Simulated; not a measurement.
# Na on Cu(110): change of the work function, part 2 of 4

How does Na on the hollow site change the work function of Cu(110) as the layer fills?

Plane-wave DFT, PBE, built-in PAW.

So far, work function, upper face (eV): step 2 (the clean slab) 4.43.

## (3) The covered slab, k-mesh 4×4×1, coverage 0.111 ML

System of this step: Na/Cu(110). The cell holds 37 atoms: 36 Cu and 1 Na. Cell: a = 10.830 Å, b = 7.658 Å, c = 23.924 Å, α = 90.0°, β = 90.0°, γ = 90.0°. Vacuum lies along c.

The clean slab as it ended is repeated in the plane and the adsorbate is set on one face; the cell's size fixes the coverage, and the k-mesh shrinks with it to keep the sampling density about even. Adsorbate and upper layers relax, since the dipole depends on the height.

input.yaml

```yaml
crystal:
  lattice:
    - [10.83, 0.0, 0.0]
    - [0.0, 7.6579664403, 0.0]
    - [0.0, 0.0, 23.9244019817]
  atoms:
    - { symbol: Cu, position: [0.1666666667, 0.1666666667, 0.3761849515] }
    - { symbol: Cu, position: [0.0, 0.0, 0.429533317] }
    - { symbol: Cu, position: [0.1666666667, 0.1666666667, 0.4860600354] }
    - { symbol: Cu, position: [0.0, 0.0, 0.5348113133] }
    - { symbol: Cu, position: [0.1666666667, 0.5, 0.3761849515] }
    - { symbol: Cu, position: [0.0, 0.3333333333, 0.429533317] }
    - { symbol: Cu, position: [0.1666666667, 0.5, 0.4860600354] }
    - { symbol: Cu, position: [0.0, 0.3333333333, 0.5348113133] }
    - { symbol: Cu, position: [0.1666666667, 0.8333333333, 0.3761849515] }
    - { symbol: Cu, position: [0.0, 0.6666666667, 0.429533317] }
    - { symbol: Cu, position: [0.1666666667, 0.8333333333, 0.4860600354] }
    - { symbol: Cu, position: [0.0, 0.6666666667, 0.5348113133] }
    - { symbol: Cu, position: [0.5, 0.1666666667, 0.3761849515] }
    - { symbol: Cu, position: [0.3333333333, 0.0, 0.429533317] }
    - { symbol: Cu, position: [0.5, 0.1666666667, 0.4860600354] }
    - { symbol: Cu, position: [0.3333333333, 0.0, 0.5348113133] }
    - { symbol: Cu, position: [0.5, 0.5, 0.3761849515] }
    - { symbol: Cu, position: [0.3333333333, 0.3333333333, 0.429533317] }
    - { symbol: Cu, position: [0.5, 0.5, 0.4860600354] }
    - { symbol: Cu, position: [0.3333333333, 0.3333333333, 0.5348113133] }
    - { symbol: Cu, position: [0.5, 0.8333333333, 0.3761849515] }
    - { symbol: Cu, position: [0.3333333333, 0.6666666667, 0.429533317] }
    - { symbol: Cu, position: [0.5, 0.8333333333, 0.4860600354] }
    - { symbol: Cu, position: [0.3333333333, 0.6666666667, 0.5348113133] }
    - { symbol: Cu, position: [0.8333333333, 0.1666666667, 0.3761849515] }
    - { symbol: Cu, position: [0.6666666667, 0.0, 0.429533317] }
    - { symbol: Cu, position: [0.8333333333, 0.1666666667, 0.4860600354] }
    - { symbol: Cu, position: [0.6666666667, 0.0, 0.5348113133] }
    - { symbol: Cu, position: [0.8333333333, 0.5, 0.3761849515] }
    - { symbol: Cu, position: [0.6666666667, 0.3333333333, 0.429533317] }
    - { symbol: Cu, position: [0.8333333333, 0.5, 0.4860600354] }
    - { symbol: Cu, position: [0.6666666667, 0.3333333333, 0.5348113133] }
    - { symbol: Cu, position: [0.8333333333, 0.8333333333, 0.3761849515] }
    - { symbol: Cu, position: [0.6666666667, 0.6666666667, 0.429533317] }
    - { symbol: Cu, position: [0.8333333333, 0.8333333333, 0.4860600354] }
    - { symbol: Cu, position: [0.6666666667, 0.6666666667, 0.5348113133] }
    - { symbol: Na, position: [0.1666666667, 0.1666666667, 0.6238150485] }
kpoints:
  mp_grid: { grid: [4, 4, 1] }
hamiltonian:
  xc: pbe
scf:
  occupations: { method: fermi_dirac, width: 0.1 }
  convergence: { dr2_threshold: 1.0e-08 }
efield:
  axis: 3
  dipole_correction: true
  ramp_position: 0.97
  ramp_width: 0.06
relax:
  f_tol: 0.02
  max_steps: 60
  constraints:
    - { sites: [0, 1, 4, 5, 8, 9, 12, 13, 16, 17, 20, 21, 24, 25, 28, 29, 32, 33] }
output:
  write_potential: true
  write_density: true
  volumetric_format: npy
```

Run with:

```
> dft run input.yaml --threads 4 --pin off --max-ram 16384MiB --backend cpu --events-out ev --progress --plain --runs-dir out
```

Numbers of over 12 decimals in the logs are rounded to 6 here.

What it wrote:

```text
[...]
Crystal: 37 atoms, lattice volume = 1984.189 Å³
Basis set: ecut = 420 eV, 38823 PW (Γ), exchange–correlation on 150×108×320 points (8 copies of the dense FFT grid, shifted against one another)
Bands: 416, of which v1, the nominal top of the filled ones, is band 347 counted from 1 (346 counted from 0)
Symmetry: 4 space group operations
[...]
k-points: 9 of 16
[...]
SCF iter   1: F=—  HF=-239977.070178 eV  |F-HF|=—  |Δ(HF+E_count)|=         —  Δρ=2.47e-3  dr2=4.06e-1  ethr=1.77e-3  p=0.533 e·Å  D=4.86e-2 V/Å  ΔV_dip=-1.16 eV  dr2_dipole=1.70e-4  V_vac-E_F(+/−)=3.16/4.32 eV  ⟨swp⟩=13.9  Hψ=18762  notcnv=0  defer=333
[...]
SCF iter  12: F=-239977.039909 eV  HF=-239977.039909 eV  |F-HF|=1.36e-7  |Δ(HF+E_count)|=   2.79e-8  Δρ=6.73e-7  dr2=6.33e-9  ethr=1.44e-12  p=0.590 e·Å  D=5.38e-2 V/Å  ΔV_dip=-1.29 eV  dr2_dipole=3.20e-10  V_vac-E_F(+/−)=3.17/4.45 eV  ⟨swp⟩=8.6  Hψ=22853  notcnv=0
SCF 1 converged in 12 iterations: F = -239977.039909 eV  dr2 = 6.33e-9
[...]
relax step   1: F+E_penalty+E_count = -239977.03990922 eV  Δ(F+E_penalty+E_count) = +0.000e0 eV  max|allowed force component| = 2.599e-1 eV/Å  Δτ_max = 0.0000 Å  (12 SCF iters, accepted)
[...]
SCF iter   9: F=-239977.055098 eV  HF=-239977.055097 eV  |F-HF|=5.18e-8  |Δ(HF+E_count)|=   1.33e-8  Δρ=5.94e-7  dr2=8.75e-9  ethr=1.44e-12  p=0.568 e·Å  D=5.18e-2 V/Å  ΔV_dip=-1.24 eV  dr2_dipole=6.96e-10  V_vac-E_F(+/−)=3.22/4.46 eV  ⟨swp⟩=7.1  Hψ=24927  notcnv=0
SCF 2 converged in 9 iterations: F = -239977.055098 eV  dr2 = 8.75e-9
relax step   2: F+E_penalty+E_count = -239977.05509753 eV  Δ(F+E_penalty+E_count) = -1.519e-2 eV  max|allowed force component| = 1.715e-1 eV/Å  Δτ_max = 0.0583 Å  (9 SCF iters, accepted)
SCF iter   1: F=—  HF=-239977.076143 eV  |F-HF|=—  |Δ(HF+E_count)|=         —  Δρ=1.23e-3  dr2=1.74e-2  ethr=1.11e-5  p=0.568 e·Å  D=5.18e-2 V/Å  ΔV_dip=-1.24 eV  dr2_dipole=2.26e-4  V_vac-E_F(+/−)=3.22/4.46 eV  ⟨swp⟩=8.4  Hψ=10380  notcnv=0  defer=307
[...]
SCF iter  11: F=-239977.069148 eV  HF=-239977.069148 eV  |F-HF|=2.31e-8  |Δ(HF+E_count)|=   2.81e-8  Δρ=1.97e-7  dr2=1.07e-9  ethr=1.44e-12  p=0.540 e·Å  D=4.93e-2 V/Å  ΔV_dip=-1.18 eV  dr2_dipole=1.07e-10  V_vac-E_F(+/−)=3.28/4.46 eV  ⟨swp⟩=8.1  Hψ=22135  notcnv=0
SCF 3 converged in 11 iterations: F = -239977.069148 eV  dr2 = 1.07e-9
relax step   3: F+E_penalty+E_count = -239977.06914783 eV  Δ(F+E_penalty+E_count) = -1.405e-2 eV  max|allowed force component| = 5.909e-2 eV/Å  Δτ_max = 0.0741 Å  (11 SCF iters, accepted)
SCF iter   1: F=—  HF=-239977.071177 eV  |F-HF|=—  |Δ(HF+E_count)|=         —  Δρ=3.42e-4  dr2=1.60e-3  ethr=4.26e-6  p=0.540 e·Å  D=4.93e-2 V/Å  ΔV_dip=-1.18 eV  dr2_dipole=7.54e-5  V_vac-E_F(+/−)=3.28/4.46 eV  ⟨swp⟩=6.1  Hψ=6884  notcnv=0  defer=261
[...]
SCF iter   9: F=-239977.070504 eV  HF=-239977.070504 eV  |F-HF|=2.96e-8  |Δ(HF+E_count)|=   5.00e-8  Δρ=3.85e-7  dr2=6.30e-9  ethr=1.44e-12  p=0.527 e·Å  D=4.81e-2 V/Å  ΔV_dip=-1.15 eV  dr2_dipole=6.64e-10  V_vac-E_F(+/−)=3.31/4.46 eV  ⟨swp⟩=7.0  Hψ=23752  notcnv=0
SCF 4 converged in 9 iterations: F = -239977.070504 eV  dr2 = 6.30e-9
relax step   4: F+E_penalty+E_count = -239977.07050444 eV  Δ(F+E_penalty+E_count) = -1.357e-3 eV  max|allowed force component| = 4.156e-3 eV/Å  Δτ_max = 0.0377 Å  (9 SCF iters, accepted)
NSCF: frozen V_eff on 9 k-points
the band table was solved once a step of the walk had ended and its energy, with any forces and stress, was formed, with the checks that follow a solve (15538 applications of the Hamiltonian). They found nothing against the state; the energy, forces and stress were not computed again (output.eigenvalues in the input reference)
WARN: The output density's exchange-correlation potential varies sharply where the density is thin. Do not read a vacuum level from v_tot or v_xc, or from such a field of the output density. On a cell that repeats whose density bears no net charge and no dipole along the vacuum's axis use v_es (v_loc + v_h of the components); under efield.dipole_correction with no amplitude use v_es + v_field, which holds any externa [...]
SCF converged after 9 iterations
Free energy (F): -239977.070504 eV
[...]
Internal energy: -239976.597969 eV  (E = F + TS)
E sigma→0 (E₀):  -239976.834237 eV
Entropy (-TS):   -0.472535 eV (-12.771 meV/atom)
Fermi energy:    0.652747 eV
Dipole field:    D = 0.048080 V/Å  (p = 0.527211 e·Å, saw-weighted, corrected)
Work function:   Φ+ = 3.3083 eV   Φ− = 4.4586 eV
[...]
--- Forces (eV/Å), atoms counted from 1 ---
  atom   1  Cu     0.00000000     0.00000000     0.42944928
  atom   2  Cu     0.04078752     0.01223924    -0.40107017
  atom   3  Cu     0.00000000     0.00000000     0.00415581
  atom   4  Cu     0.00103972     0.00297002     0.00092168
  atom   5  Cu     0.00000000    -0.02371130     0.42346438
  atom   6  Cu     0.04078752    -0.01223924    -0.40107017
  atom   7  Cu     0.00000000     0.00076620     0.00181567
  atom   8  Cu     0.00103972    -0.00297002     0.00092168
  atom   9  Cu     0.00000000     0.02371130     0.42346438
  atom  10  Cu     0.04252064    -0.00000000    -0.33599769
  atom  11  Cu     0.00000000    -0.00076620     0.00181567
  atom  12  Cu     0.00189038     0.00000000     0.00016839
  atom  13  Cu    -0.01132319     0.00000000     0.37065575
  atom  14  Cu    -0.04078752     0.01223924    -0.40107017
  atom  15  Cu     0.00292676    -0.00000000    -0.00188422
  atom  16  Cu    -0.00103972     0.00297002     0.00092168
  atom  17  Cu    -0.00867215    -0.00482031     0.38712918
  atom  18  Cu    -0.04078752    -0.01223924    -0.40107017
  atom  19  Cu     0.00194770     0.00313757    -0.00219128
  atom  20  Cu    -0.00103972    -0.00297002     0.00092168
  atom  21  Cu    -0.00867215     0.00482031     0.38712918
  atom  22  Cu    -0.04252064    -0.00000000    -0.33599769
  atom  23  Cu     0.00194770    -0.00313757    -0.00219128
  atom  24  Cu    -0.00189038    -0.00000000     0.00016839
  atom  25  Cu     0.01132319     0.00000000     0.37065575
  atom  26  Cu     0.00000000    -0.01814089    -0.43399482
  atom  27  Cu    -0.00292676    -0.00000000    -0.00188422
  atom  28  Cu     0.00000000     0.00025516     0.00364190
  atom  29  Cu     0.00867215    -0.00482031     0.38712918
  atom  30  Cu     0.00000000     0.01814089    -0.43399482
  atom  31  Cu    -0.00194770     0.00313757    -0.00219128
  atom  32  Cu     0.00000000    -0.00025516     0.00364190
  atom  33  Cu     0.00867215     0.00482031     0.38712918
  atom  34  Cu     0.00000000    -0.00000000    -0.43356787
  atom  35  Cu    -0.00194770    -0.00313757    -0.00219128
  atom  36  Cu     0.00000000     0.00000000     0.00278238
  atom  37  Na     0.00000000     0.00000000     0.00226221
  max |Σ_I F_I| component: 2.18e-5 eV/Å
--- Band table (eV; the first three rows and the last of 9) ---
  k-point 0: bands = [... 343 lower, -0.1540, -0.1108, 0.6507, 0.6570, 0.7383, 0.7427, 0.7665, 0.7762, ... 65 higher]
  k-point 1: bands = [... 343 lower, 0.0276, 0.1136, 0.1197, 0.3296, 0.9469, 0.9795, 1.1375, 1.3564, ... 65 higher]
  k-point 2: bands = [... 343 lower, 0.6721, 0.6728, 0.6861, 0.7442, 0.7560, 1.0644, 1.0855, 1.1028, ... 65 higher]
  k-point 8: bands = [... 343 lower, 0.6918, 0.7188, 0.7871, 0.8272, 0.8381, 0.8394, 0.8475, 0.8619, ... 65 higher]
--- Relaxed structure (4 steps of the walk, 4 accepted, 0 SCFs on fresh bases) ---
  F+E_penalty+E_count = -239977.07050444 eV   max|allowed force component| = 4.156e-3 eV/Å
  atoms:
    - { symbol: Cu, position: [0.166667, 0.166667, 0.3761849515] }
    - { symbol: Cu, position: [1.6666659794015235e-11, 1.6666659794015232e-11, 0.429533] }
    - { symbol: Cu, position: [0.166667, 0.166667, 0.488073] }
    - { symbol: Cu, position: [-0.00379818, 0.00023717, 0.534868] }
    - { symbol: Cu, position: [0.166667, 0.500000, 0.3761849515] }
    - { symbol: Cu, position: [1.6666659794015235e-11, 0.333333, 0.429533] }
    - { symbol: Cu, position: [0.166667, 0.499429, 0.487238] }
    - { symbol: Cu, position: [-0.00379818, 0.333096, 0.534868] }
    - { symbol: Cu, position: [0.166667, 0.833333, 0.3761849515] }
    - { symbol: Cu, position: [1.6666659794015235e-11, 0.666667, 0.429533] }
    - { symbol: Cu, position: [0.166667, 0.833905, 0.487238] }
    - { symbol: Cu, position: [-0.00122633, 0.666667, 0.535212] }
    - { symbol: Cu, position: [0.500000, 0.166667, 0.3761849515] }
    - { symbol: Cu, position: [0.333333, 1.6666659794015232e-11, 0.429533] }
    - { symbol: Cu, position: [0.501483, 0.166667, 0.485577] }
    - { symbol: Cu, position: [0.337132, 0.00023717, 0.534868] }
    - { symbol: Cu, position: [0.500000, 0.500000, 0.3761849515] }
    - { symbol: Cu, position: [0.333333, 0.333333, 0.429533] }
    - { symbol: Cu, position: [0.500762, 0.500493, 0.485820] }
    - { symbol: Cu, position: [0.337132, 0.333096, 0.534868] }
    - { symbol: Cu, position: [0.500000, 0.833333, 0.3761849515] }
    - { symbol: Cu, position: [0.333333, 0.666667, 0.429533] }
    - { symbol: Cu, position: [0.500762, 0.832840, 0.485820] }
    - { symbol: Cu, position: [0.334560, 0.666667, 0.535212] }
    - { symbol: Cu, position: [0.833333, 0.166667, 0.3761849515] }
    - { symbol: Cu, position: [0.666667, 1.6666659794015232e-11, 0.429533] }
    - { symbol: Cu, position: [0.831851, 0.166667, 0.485577] }
    - { symbol: Cu, position: [0.666667, -0.000232824, 0.534984] }
    - { symbol: Cu, position: [0.833333, 0.500000, 0.3761849515] }
    - { symbol: Cu, position: [0.666667, 0.333333, 0.429533] }
    - { symbol: Cu, position: [0.832571, 0.500493, 0.485820] }
    - { symbol: Cu, position: [0.666667, 0.333566, 0.534984] }
    - { symbol: Cu, position: [0.833333, 0.833333, 0.3761849515] }
    - { symbol: Cu, position: [0.666667, 0.666667, 0.429533] }
    - { symbol: Cu, position: [0.832571, 0.832840, 0.485820] }
    - { symbol: Cu, position: [0.666667, 0.666667, 0.535054] }
    - { symbol: Na, position: [0.166667, 0.166667, 0.616699] }
```

Run time: 48 min. Hardware: 4 threads of Arm Neoverse N1, shared host; peak memory 12 GiB; 2.9 h of CPU time.

Step by step:

| step | energy less that of the first step (eV) | largest force component (eV/Å) |
| --- | --- | --- |
| 1 | 0.0000 | 0.2599 |
| 2 | -0.0152 | 0.1715 |
| 3 | -0.0292 | 0.0591 |
| 4 | -0.0306 | 0.0042 |

The run keeps the 4 symmetry operations that it works with, so distortions that break them were not tested.

The atoms that moved most (Å):

| atom | dx | dy | dz | length |
| --- | --- | --- | --- | --- |
| Na37 | 0.000 | 0.000 | -0.170 | 0.170 |
| Cu3 | 0.000 | 0.000 | 0.048 | 0.048 |
| Cu8 | -0.041 | -0.002 | 0.001 | 0.041 |
| Cu4 | -0.041 | 0.002 | 0.001 | 0.041 |
| Cu20 | 0.041 | -0.002 | 0.001 | 0.041 |
| Cu16 | 0.041 | 0.002 | 0.001 | 0.041 |
| Cu7 | 0.000 | -0.004 | 0.028 | 0.029 |
| Cu11 | 0.000 | 0.004 | 0.028 | 0.029 |

The relaxed structure:

```xyz
37
Lattice="10.8300 0.0000 0.0000 0.0000 7.6580 0.0000 0.0000 0.0000 23.9244" Properties=species:S:1:pos:R:3
Cu    1.8050    1.2763    9.0000
Cu    0.0000    0.0000   10.2763
Cu    1.8050    1.2763   11.6769
Cu   -0.0411    0.0018   12.7964
Cu    1.8050    3.8290    9.0000
Cu    0.0000    2.5527   10.2763
Cu    1.8050    3.8246   11.6569
Cu   -0.0411    2.5508   12.7964
Cu    1.8050    6.3816    9.0000
Cu    0.0000    5.1053   10.2763
Cu    1.8050    6.3860   11.6569
Cu   -0.0133    5.1053   12.8046
Cu    5.4150    1.2763    9.0000
Cu    3.6100    0.0000   10.2763
Cu    5.4311    1.2763   11.6171
Cu    3.6511    0.0018   12.7964
Cu    5.4150    3.8290    9.0000
Cu    3.6100    2.5527   10.2763
Cu    5.4233    3.8328   11.6229
Cu    3.6511    2.5508   12.7964
Cu    5.4150    6.3816    9.0000
Cu    3.6100    5.1053   10.2763
Cu    5.4233    6.3779   11.6229
Cu    3.6233    5.1053   12.8046
Cu    9.0250    1.2763    9.0000
Cu    7.2200    0.0000   10.2763
Cu    9.0089    1.2763   11.6171
Cu    7.2200   -0.0018   12.7992
Cu    9.0250    3.8290    9.0000
Cu    7.2200    2.5527   10.2763
Cu    9.0167    3.8328   11.6229
Cu    7.2200    2.5544   12.7992
Cu    9.0250    6.3816    9.0000
Cu    7.2200    5.1053   10.2763
Cu    9.0167    6.3779   11.6229
Cu    7.2200    5.1053   12.8009
Na    1.8050    1.2763   14.7542
```

This step gave:

| Quantity | Value |
| --- | --- |
| energy at zero smearing | -239976.8342 eV |
| work function, upper face | 3.308 eV |
| work function, lower face | 4.459 eV |
| dipole along the normal | 0.5272 e·Å |
| step between the vacuum levels | -1.150 eV |

Running mean over 1.276 Å of the planar mean; the ramp of the sawtooth is left out. Electron's electrostatic potential energy less the Fermi level against z:

```csv
z (Å),electron's electrostatic potential energy less the Fermi level (eV)
3.0,4.46
3.5,4.46
4.0,4.46
4.5,4.46
5.0,4.46
5.5,4.45
6.0,4.44
6.5,4.38
7.0,4.20
7.5,3.57
8.0,0.981
8.5,-3.81
9.0,-7.50
9.5,-8.49
10.0,-8.63
10.5,-8.29
11.0,-8.11
11.5,-8.74
12.0,-9.67
12.5,-9.32
13.0,-6.77
13.5,-2.09
14.0,1.72
14.5,2.64
15.0,2.75
15.5,3.02
16.0,3.23
16.5,3.28
17.0,3.30
17.5,3.31
18.0,3.31
18.5,3.31
19.0,3.31
19.5,3.31
20.0,3.31
20.5,3.31
```

The relaxation took 4 steps and lowered the energy by 0.031 eV; the largest force on the free atoms ends at 0.0042 eV/Å.

The covered face has 3.31 eV, -1.13 eV against the clean one; the bare back face has moved by +0.03 eV, a measure of how thin the slab is.

(Part 2 of 4 ends here.)

[Logs are printed without paths, hosts, clocks, repeated set-up lines and the standing remarks that a program may print on its own settings, such as how far it seeks lower states.]

[Hosts, paths, dates, database ids (printed as entryN), source tags and the programs' standing remarks are cut or masked in the printed files.]

[Maps of the electrostatic potential energy from the program leave out the sawtooth potential of an applied field or a dipole correction, so their vacuum need not be flat; planar profiles and work functions include it.]
